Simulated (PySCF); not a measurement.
Gas-phase reaction: MgH2 + 2 F ⇌ MgF2 + 2 H

Method: PySCF energies plus ideal-gas RRHO corrections (1 bar). S°(298 K) at PBE0/def2-TZVP differs from the NASA 1993 table for MgF2 (-10 J/mol/K); whether the harmonic model or the table's entry is off was not settled. † marks an energy on the PBE0/def2-TZVP geometry and frequencies; other levels use their own. MP2 and CCSD(T) freeze the core. 6-31G* has spherical d functions here. Open shells (unrestricted): F (multiplicity 2, electronic degeneracy 6), H (multiplicity 2); the rest are closed-shell singlets. Spin-orbit splitting is ignored; it lowers the true energy and changes the entropy of F. B3LYP is the form with VWN-RPA correlation. For Mg the outer core is correlated in a valence basis, which is rough. MgH2: computed as isolated molecules; such fragments, hydroxides, amides, oligomers or adducts are transient or little studied in the gas. MP2 isn't extrapolated to the basis-set limit; its ΔH°(298 K) is -653.4 kJ in def2-SVP and -661.6 kJ in def2-TZVPP. CCSD(T) isn't extrapolated to the basis-set limit; its ΔH°(298 K) is -563.0 kJ in def2-SVP and -564.2 kJ in def2-TZVPP. The harmonic model lacks anharmonicity and excited electronic states, which grow with temperature; levels with a mode under 35 cm⁻¹ are left out.

```
level                ΔE electronic, kJ  ΔH°(298 K), kJ  ΔS°(298 K), J/K  ΔG°(2000 K), kJ
-------------------  -----------------  --------------  ---------------  ---------------
B3LYP/6-31G*                      -557            -568              -38             -510
B3LYP/def2-TZVP†                  -554            -566              -39             -505
CCSD(T)/def2-TZVPP†               -552            -564              -39             -504
MP2/def2-TZVPP†                   -650            -662              -39             -601
PBE0/def2-SVP†                    -576            -587              -39             -527
```
ΔH° is lowest at MP2/def2-TZVPP† and highest at CCSD(T)/def2-TZVPP†. No reference value is set beside these.
